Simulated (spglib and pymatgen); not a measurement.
Li2H6Pt: a form to analyse

```
Li2H6Pt
1.0
    0.00000     3.32492     3.32492
    3.32492     0.00000     3.32492
    3.32492     3.32492     0.00000
Li H Pt
2 6 1
Direct
  0.75000   0.75000   0.75000
  0.25000   0.25000   0.25000
  0.75479   0.75479   0.24521
  0.24521   0.24521   0.75479
  0.24521   0.75479   0.75479
  0.75479   0.24521   0.24521
  0.75479   0.24521   0.75479
  0.24521   0.75479   0.24521
  0.00000   0.00000   0.00000
```

### Question
Give the reciprocal lattice vectors (with 2π) and the volume of the Brillouin zone.

### Answer
rows in 1/Å:
```
-0.9449   0.9449   0.9449
 0.9449  -0.9449   0.9449
 0.9449   0.9449  -0.9449
```

Zone volume 3.374 Å⁻³.

### Question
Reduce the Γ-centred 6×6×6 Monkhorst–Pack mesh by symmetry and time reversal: how many points are left?

### Answer
16 of 216.

### Question
Which high-symmetry points and path would a band plot use?

### Answer
One answer among several that fit: the path of Hinuma et al. (seekpath, lattice type cF2): Γ–X, X–U, K–Γ, Γ–L, L–W, W–X.

| point | k1 | k2 | k3 |
|---|---|---|---|
| Γ | 0.0000 | 0.0000 | 0.0000 |
| X | 0.5000 | 0.0000 | 0.5000 |
| U | 0.6250 | 0.2500 | 0.6250 |
| K | 0.3750 | 0.3750 | 0.7500 |
| L | 0.5000 | 0.5000 | 0.5000 |
| W | 0.5000 | 0.2500 | 0.7500 |

Structure: Materials Project mp-1078552, relaxed with DFT. (spglib and pymatgen; tolerance 0.01 Å.)
